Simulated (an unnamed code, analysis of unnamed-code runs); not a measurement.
# Rb2ThF6 (P-62m): does an added electron stay on Th?, part 2 of 2

Aim: the energy barrier that a trapped electron meets when it moves from one Th atom to another one nearby in Rb2ThF6 (P-62m). The model is a cell of 81 host atoms.

unnamed code; plane-wave PAW DFT, PBEsol+U; relaxation of all atoms of a supercell at fixed charge in a uniform background; PAW set soft_1.

So far. Step 2 (The cell without the carrier): The largest displacement from an ideal site is 0.025 Å.

**3. The electron on the first site**

The nearest neighbour or neighbours of the site start displaced and the site's starting moment is changed by the carrier's spin, since a carrier doesn't trap itself in the undistorted lattice.

A.relax/input.yaml

```yaml
crystal:
  lattice:
    - [10.24036364, 5.91227676, 0.0]
    - [-10.24036369, 5.91227668, 0.0]
    - [0.0, 0.0, 11.45118871]
  atoms:
    - { symbol: Rb, position: [0.000565, 0.66703, 0.166705] }
    - { symbol: Rb, position: [0.333855, 0.333639, 0.166699] }
    - { symbol: Rb, position: [0.667152, 0.000306, 0.166709] }
    - { symbol: Rb, position: [0.000461, 0.333615, 0.166763] }
    - { symbol: Rb, position: [0.333879, 0.000336, 0.166793] }
    - { symbol: Rb, position: [0.667176, 0.666967, 0.166828] }
    - { symbol: Th, position: [0.000496, 0.000332, 2.4e-05] }
    - { symbol: Th, position: [0.333828, 0.666976, 7.5e-05] }
    - { symbol: Th, position: [0.667196, 0.333703, 9.5e-05] }
    - { symbol: F, position: [0.074458, 0.148227, 0.166667] }
    - { symbol: F, position: [0.407775, 0.814841, 0.166802] }
    - { symbol: F, position: [0.741178, 0.481574, 0.166809] }
    - { symbol: F, position: [0.185918, 0.592982, 0.16673] }
    - { symbol: F, position: [0.5193, 0.25973, 0.166753] }
    - { symbol: F, position: [0.852614, 0.926358, 0.166712] }
    - { symbol: F, position: [0.074495, 0.926422, 0.166689] }
    - { symbol: F, position: [0.407767, 0.592987, 0.166701] }
    - { symbol: F, position: [0.741123, 0.259708, 0.166716] }
    - { symbol: F, position: [0.221525, 0.779414, 0.000101] }
    - { symbol: F, position: [0.554863, 0.446114, 0.00014] }
    - { symbol: F, position: [0.888076, 0.112655, 7.5e-05] }
    - { symbol: F, position: [0.225246, 0.112704, -1.4e-05] }
    - { symbol: F, position: [0.558568, 0.779397, 6.0e-05] }
    - { symbol: F, position: [0.891932, 0.446092, 9.5e-05] }
    - { symbol: F, position: [0.221452, 0.442233, 4.3e-05] }
    - { symbol: F, position: [0.554788, 0.108957, 8.7e-05] }
    - { symbol: F, position: [0.888144, 0.775595, 2.8e-05] }
    - { symbol: Rb, position: [0.000484, 0.666987, 0.499984] }
    - { symbol: Rb, position: [0.333794, 0.333592, 0.500056] }
    - { symbol: Rb, position: [0.667133, 0.00027, 0.500013] }
    - { symbol: Rb, position: [0.000487, 0.333635, 0.500089] }
    - { symbol: Rb, position: [0.333806, 0.000294, 0.500132] }
    - { symbol: Rb, position: [0.667112, 0.666938, 0.500121] }
    - { symbol: Th, position: [0.000506, 0.00033, 0.333353] }
    - { symbol: Th, position: [0.333788, 0.6669, 0.333406] }
    - { symbol: Th, position: [0.667197, 0.333647, 0.333426] }
    - { symbol: F, position: [0.074397, 0.148207, 0.500019] }
    - { symbol: F, position: [0.411346, 0.822045, 0.491843] }
    - { symbol: F, position: [0.741128, 0.481548, 0.500071] }
    - { symbol: F, position: [0.178662, 0.589383, 0.491857] }
    - { symbol: F, position: [0.519282, 0.25968, 0.500063] }
    - { symbol: F, position: [0.852575, 0.926351, 0.499984] }
    - { symbol: F, position: [0.074437, 0.926382, 0.50005] }
    - { symbol: F, position: [0.411294, 0.589321, 0.491903] }
    - { symbol: F, position: [0.74112, 0.259685, 0.500127] }
    - { symbol: F, position: [0.221423, 0.779282, 0.333384] }
    - { symbol: F, position: [0.554806, 0.445995, 0.333423] }
    - { symbol: F, position: [0.888108, 0.112679, 0.33333] }
    - { symbol: F, position: [0.225252, 0.112729, 0.333397] }
    - { symbol: F, position: [0.558528, 0.779173, 0.333433] }
    - { symbol: F, position: [0.891937, 0.445951, 0.333435] }
    - { symbol: F, position: [0.221437, 0.442164, 0.333399] }
    - { symbol: F, position: [0.554872, 0.108905, 0.333401] }
    - { symbol: F, position: [0.888213, 0.775591, 0.333365] }
    - { symbol: Rb, position: [0.00048, 0.667011, 0.833347] }
    - { symbol: Rb, position: [0.333821, 0.333658, 0.833389] }
    - { symbol: Rb, position: [0.667123, 0.000307, 0.833396] }
    - { symbol: Rb, position: [0.00048, 0.333658, 0.833446] }
    - { symbol: Rb, position: [0.333845, 0.00035, 0.833473] }
    - { symbol: Rb, position: [0.667148, 0.667022, 0.833458] }
    - { symbol: Th, position: [0.000454, 0.000309, 0.666692] }
    - { symbol: Th, position: [0.333767, 0.666945, 0.666745], spin: 1.0 }
    - { symbol: Th, position: [0.667171, 0.333659, 0.666763] }
    - { symbol: F, position: [0.074397, 0.14821, 0.83336] }
    - { symbol: F, position: [0.411355, 0.822085, 0.841595] }
    - { symbol: F, position: [0.741118, 0.481575, 0.833416] }
    - { symbol: F, position: [0.178683, 0.58944, 0.841644] }
    - { symbol: F, position: [0.519285, 0.259759, 0.833448] }
    - { symbol: F, position: [0.852574, 0.92638, 0.833382] }
    - { symbol: F, position: [0.074432, 0.926386, 0.833329] }
    - { symbol: F, position: [0.411367, 0.589418, 0.841621] }
    - { symbol: F, position: [0.741126, 0.259726, 0.833446] }
    - { symbol: F, position: [0.215566, 0.785209, 0.666712] }
    - { symbol: F, position: [0.554785, 0.446005, 0.666734] }
    - { symbol: F, position: [0.888051, 0.112638, 0.666686] }
    - { symbol: F, position: [0.225203, 0.112728, 0.666707] }
    - { symbol: F, position: [0.570232, 0.785148, 0.66672] }
    - { symbol: F, position: [0.891908, 0.446044, 0.666773] }
    - { symbol: F, position: [0.215495, 0.430485, 0.666792] }
    - { symbol: F, position: [0.554758, 0.108925, 0.666799] }
    - { symbol: F, position: [0.888047, 0.77557, 0.666694] }
total_charge: -1
basis:
  ecutwfc: 420
  xc_grid: 2
hamiltonian:
  xc: pbesol
  hubbard:
    sites: [{ species: Th, l: f, u_eff: 5.0 }]
    projectors: ortho-atomic
  pseudopotentials: { kind: paw, paw: { folder: soft_1 }, xc_functional: pbe }
kpoints:
  mp_grid: { grid: [1, 1, 1] }
magnetization:
  spin_polarized: true
  initial_magnetization: 1
  spin_locking: { lock_magnetization: hard }
scf:
  occupations: { method: fermi_dirac, width: 0.01 }
  max_iter: 120
  lower_state_search: "off"
output:
  forces: true
relax:
  f_tol: 0.015
  max_steps: 70
  escape_saddle: false
checkpoint:
  write: "../A.relax.run"
  compress: false
  write_wavefunctions: true
  write_every: 100000
```

Launch:

```console
> dft run input.yaml --threads 4 --pin off --max-ram 17899MiB --backend cpu --events-out ev --progress --plain --runs-dir out
```

Numbers of over 12 decimals in the logs are rounded to 6 here.

Log:

```text
[...]
Crystal: 81 atoms, lattice volume = 1386.598 Å³
Basis set: ecut = 420 eV, 27195 PW (Γ), exchange–correlation on 160×160×160 points (8 copies of the dense FFT grid, shifted against one another)
Bands: 406, of which v1, the nominal top of the filled ones, is band 325 counted from 1 (324 counted from 0)
Symmetry: 1 space group operations
[...]
k-points: 1
[...]
Starting moments: Σ|m| = 1 μB on 1 of 81 sites
[...]
SCF iter   1: F=—  HF=-218863.110691 eV  |F-HF|=—  |Δ(HF+E_count)|=         —  Δρ=6.63e-2 (↑6.63e-2 ↓6.62e-2)  dr2=2.10e2  dr2_m=7.39e-2  M=1.000 μB ∫|m|=1.168 μB  β_m=0.30  ethr=3.10e-3  ⟨swp⟩=9.5  Hψ=4241  notcnv=0  defer=4
[...]
spin=Collinear: Resta preconditioning applied to the charge; magnetization (m = ρ↑ − ρ↓) channel mixes plain (no charge-response kernel on spin).
SCF iter   2: F=—  HF=-218816.978250 eV  |F-HF|=—  |Δ(HF+E_count)|=    4.61e1  Δρ=2.12e-2 (↑2.11e-2 ↓2.12e-2)  dr2=4.13e1  dr2_m=8.83e-2  M=1.000 μB ∫|m|=1.100 μB  β_m=0.37  ethr=3.10e-3  ⟨swp⟩=3.0  Hψ=1562  notcnv=0  defer=146
[...]
SCF iter  13: F=-218802.155019 eV  HF=-218802.155020 eV  |F-HF|=1.04e-6  |Δ(HF+E_count)|=   1.75e-6  Δρ=6.76e-6 (↑6.76e-6 ↓6.54e-6)  dr2=1.63e-6  dr2_m=9.66e-9  M=1.000 μB ∫|m|=1.086 μB  ethr=8.67e-10  ⟨swp⟩=4.5  Hψ=2107  notcnv=0
SCF 1 converged in 13 iterations: F = -218802.155019 eV  dr2 = 1.63e-6
[...]
relax step   1: F+E_penalty+E_count = -218802.15501893 eV  Δ(F+E_penalty+E_count) = +0.000e0 eV  max|allowed force component| = 8.662e-1 eV/Å  Δτ_max = 0.0000 Å  (13 SCF iters, dr2 threshold 5.63e-6 eV, accepted)
[...]
relax step   2: F+E_penalty+E_count = -218802.26900431 eV  Δ(F+E_penalty+E_count) = -1.140e-1 eV  max|allowed force component| = 1.153e0 eV/Å  Δτ_max = 0.1971 Å  (7 SCF iters, dr2 threshold 4.69e-5 eV, accepted)
relax step   3: F+E_penalty+E_count = -218802.55591966 eV  Δ(F+E_penalty+E_count) = -2.869e-1 eV  max|allowed force component| = 2.482e-1 eV/Å  Δτ_max = 0.2000 Å  (7 SCF iters, dr2 threshold 8.31e-5 eV, accepted)
relax step   4: F+E_penalty+E_count = -218802.69562469 eV  Δ(F+E_penalty+E_count) = -1.397e-1 eV  max|allowed force component| = 1.430e-2 eV/Å  Δτ_max = 0.1605 Å  (8 SCF iters, dr2 threshold 3.85e-6 eV, accepted)
relax step   5: F+E_penalty+E_count = -218802.69562481 eV  Δ(F+E_penalty+E_count) = -1.221e-7 eV  max|allowed force component| = 1.427e-2 eV/Å  Δτ_max = 0.0000 Å  (3 SCF iters, accepted)
SCF iter   1: F=—  HF=-218802.698805 eV  |F-HF|=—  |Δ(HF+E_count)|=         —  Δρ=4.07e-4 (↑4.02e-4 ↓4.07e-4)  dr2=9.09e-3  dr2_m=6.38e-6  M=1.000 μB ∫|m|=1.074 μB  β_m=0.30  ethr=1.42e-5  ⟨swp⟩=7.0  Hψ=2636  notcnv=0  defer=140
[...]
SCF iter   7: F=-218802.696940 eV  HF=-218802.696940 eV  |F-HF|=2.54e-8  |Δ(HF+E_count)|=   1.74e-7  Δρ=1.21e-6 (↑1.21e-6 ↓1.18e-6)  dr2=5.27e-8  dr2_m=8.04e-11  M=1.000 μB ∫|m|=1.074 μB  ethr=1.54e-11  ⟨swp⟩=4.0  Hψ=2248  notcnv=0
SCF 6 converged in 7 iterations: F = -218802.696940 eV  dr2 = 5.27e-8
relax step   6: F+E_penalty+E_count = -218802.69694041 eV  Δ(F+E_penalty+E_count) = -1.316e-3 eV  max|allowed force component| = 1.285e-2 eV/Å  Δτ_max = 0.0180 Å  (7 SCF iters, accepted)
NSCF: frozen V_eff on 1 k-points
[...]
SCF converged after 7 iterations
Stability checked in part: among states of this total moment the steps that led to this state did not find it unstable. No probe was made; neither looks for a lower state of another moment (fixed_total_moment; see scf.lower_state_search)
Magnetization: 1.0000 μB (325.0000 up, 324.0000 down)
Absolute magnetization: 1.0793 μB (∫|ρ↑−ρ↓|, with the PAW one-centre terms)
[...]
Per-site moments (μB) at R_I (Å): [(0.00244799, 1.128801), (0.00245733, 1.128867), (0.00245322, 1.128789), [... 78 left out ...]
Free energy (F): -218802.696940 eV
[...]
Internal energy: -218802.696940 eV  (E = F + TS)
E sigma→0 (E₀):  -218802.696940 eV
Fermi energy:    10.160162 (↑ 10.600842, ↓ 6.827987) eV
[...]
--- Forces (eV/Å), atoms counted from 1 ---
  atom   1  Rb     0.00144340    -0.00059774     0.00187450
  atom   2  Rb     0.00086726     0.00015937    -0.00048704
  [... 32 atoms left out ...]
  atom  35  Th    -0.00181915     0.00139430    -0.01285243
  [... 2 atoms left out ...]
  atom  38  F      0.00042020    -0.00189173    -0.00247042
  [... 1 atom left out ...]
  atom  40  F      0.00133165    -0.00120145    -0.00025097
  [... 3 atoms left out ...]
  atom  44  F      0.00131500    -0.00056476     0.00037239
  [... 1 atom left out ...]
  atom  46  F     -0.00385127     0.00122657     0.00125676
  [... 3 atoms left out ...]
  atom  50  F      0.00063553    -0.00078818     0.00113480
  [... 1 atom left out ...]
  atom  52  F     -0.00014801     0.00214718     0.00201735
  [... 9 atoms left out ...]
  atom  62  Th     0.00020591     0.00069790    -0.00107788
  [... 10 atoms left out ...]
  atom  73  F     -0.00658965     0.00108751     0.00032177
  [... 5 atoms left out ...]
  atom  79  F      0.00135810    -0.00098272     0.00042753
  [... 2 atoms left out ...]
  max |Σ_I F_I| component: 2.21e-5 eV/Å
--- Band table (eV) ---
[...]
Occupation matrices written to <dir>
--- Relaxed structure (6 steps of the walk, 6 accepted, 0 SCFs on fresh bases) ---
  F+E_penalty+E_count = -218802.69694041 eV   max|allowed force component| = 1.285e-2 eV/Å
  atoms:
    - { symbol: Rb, position: [0.000522, 0.667025, 0.166688] }
    - { symbol: Rb, position: [0.333807, 0.333684, 0.166771] }
    [... 32 atoms left out ...]
    - { symbol: Th, position: [0.333819, 0.666956, 0.333436] }
    [... 2 atoms left out ...]
    - { symbol: F, position: [0.407798, 0.814928, 0.500123] }
    [... 1 atom left out ...]
    - { symbol: F, position: [0.185927, 0.593028, 0.500060] }
    [... 3 atoms left out ...]
    - { symbol: F, position: [0.407776, 0.593033, 0.500037] }
    [... 1 atom left out ...]
    - { symbol: F, position: [0.221404, 0.779333, 0.333402] }
    [... 3 atoms left out ...]
    - { symbol: F, position: [0.558677, 0.779462, 0.333380] }
    [... 1 atom left out ...]
    - { symbol: F, position: [0.221368, 0.442075, 0.333351] }
    [... 9 atoms left out ...]
    - { symbol: Th, position: [0.333810, 0.666949, 0.666729] }
    [... 10 atoms left out ...]
    - { symbol: F, position: [0.221363, 0.779280, 0.666734] }
    [... 5 atoms left out ...]
    - { symbol: F, position: [0.221379, 0.442099, 0.666686] }
    [... 2 atoms left out ...]
```

Elapsed: 3.5 min, on 4 threads of Arm Neoverse V2, shared host; peak memory 3.2 GiB; 14 min of CPU time.

The steps of the relaxation:

| step | energy less that of the first step (eV) | largest force component (eV/Å) |
| --- | --- | --- |
| 1 | 0.0000 | 0.8662 |
| 2 | -0.1140 | 1.1533 |
| 3 | -0.4009 | 0.2482 |
| 4 | -0.5406 | 0.0143 |
| 5 | -0.5406 | 0.0143 |
| 6 | -0.5419 | 0.0129 |

The atoms that moved most (Å):

| atom | dx | dy | dz | length |
| --- | --- | --- | --- | --- |
| F67 | 0.038 | 0.064 | -0.095 | 0.120 |
| F73 | 0.120 | -0.001 | 0.000 | 0.120 |
| F71 | -0.074 | 0.000 | -0.095 | 0.120 |
| F40 | 0.037 | 0.065 | 0.094 | 0.120 |
| F38 | 0.037 | -0.063 | 0.095 | 0.120 |
| F65 | 0.037 | -0.064 | -0.094 | 0.119 |
| F77 | -0.060 | -0.103 | 0.000 | 0.119 |
| F44 | -0.074 | 0.001 | 0.093 | 0.119 |

The moves above count from the input, in which the site's nearest neighbours were already displaced; the distances below compare with the cell without the carrier.

Distances from Th62 without and with the electron:

| atom | without (Å) | with (Å) |
| --- | --- | --- |
| F79 | 2.30 | 2.30 |
| F77 | 2.30 | 2.30 |
| F73 | 2.30 | 2.30 |
| F71 | 2.44 | 2.44 |
| F67 | 2.44 | 2.44 |
| F44 | 2.44 | 2.44 |
| F40 | 2.44 | 2.44 |
| F65 | 2.44 | 2.44 |
| F38 | 2.44 | 2.44 |

The largest changes of the moments are 0.01 μB on Th8, 0.01 μB on Th35 and 0.01 μB on Th62. Most of the spin lies outside the atoms' spheres, and the chosen site holds little of it.

**4. What came out**

| Item | Value |
| --- | --- |
| size of the moment change on that site | 0.01 μB |

What this shows: The spheres hold only 0.2 μB of the electron's spin, none of it mainly on Th62. It may sit between the atoms or be spread. No hop was computed. The search for lower electronic states was switched off. What this leaves open: sampling at the zone centre alone can move energies of charged and open-shell states by tenths of an eV or more in cells of this size; gap and trapping depend on the U chosen (Th f 5.0 eV); spin–orbit coupling, which can matter with heavy atoms, is left out.

[Logs are printed without paths, hosts, clocks, repeated set-up lines and the standing remarks that a program may print on its own settings, such as how far it seeks lower states.]

[Hosts, paths, dates, database ids (printed as entryN), source tags and the programs' standing remarks are cut or masked in the printed files.]
